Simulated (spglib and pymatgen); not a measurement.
Space group P4/nmm, origin choice 1 (No. 129); a = b = 4.0420 Å, c = 10.3445 Å, α = β = γ = 90.00°

| atom | site | symmetry | x | y | z |
|---|---|---|---|---|---|
| Sm | 2c | 4mm | 0.0000 | 0.5000 | 0.2313 |
| As | 2a | -4m2 | 0.0000 | 0.0000 | 0.0000 |
| As | 2c | 4mm | 0.5000 | 0.0000 | 0.3169 |
| Au | 2b | -4m2 | 0.5000 | 0.5000 | 0.5000 |

Question: Compute the powder pattern for Cu Kα radiation (λ = 1.54184 Å).

Answer: Simulated powder pattern, Cu Kα, λ = 1.54184 Å (kinematic, ideal powder, no thermal factors, no anomalous dispersion; the 30 strongest lines at most, above 1 %, up to 2θ = 90°):

```
2θ (°)   d (Å)  I/Imax (%)    hkl
------  ------  ----------  -----
8.55    10.345          51  (001)
17.14    5.172         4.0  (002)
23.63    3.765         7.6  (101)
25.84    3.448         2.4  (003)
28.02    3.185         7.4  (102)
32.50    2.755         6.6  (111)
34.18    2.623         7.0  (103)
34.69    2.586          20  (004)
35.90    2.502         100  (112)
41.02    2.200         6.4  (113)
41.45    2.178         6.3  (104)
44.85    2.021          30  (200)
45.74    1.984         4.2  (201)
47.41    1.918         4.7  (114)
49.49    1.842         4.8  (105)
53.72    1.706         2.4  (212)
54.77    1.676         2.6  (115)
57.57    1.601         3.1  (213)
57.91    1.592          18  (204)
58.17    1.586         2.2  (106)
62.71    1.482         3.6  (214)
62.96    1.476         9.4  (116)
65.29    1.429         9.9  (220)
67.48    1.388         2.2  (107)
68.99    1.361         3.5  (215)
71.99    1.312         3.0  (206)
76.10    1.251         8.2  (224)
76.82    1.241          22  (312)
81.74    1.178         3.0  (118)
84.72    1.144         2.4  (217)
```

The structure is the DFT-relaxed one (GGA, GGA+U or r2SCAN) of Materials Project entry mp-979001. (spglib and pymatgen; tolerance 0.01 Å.)
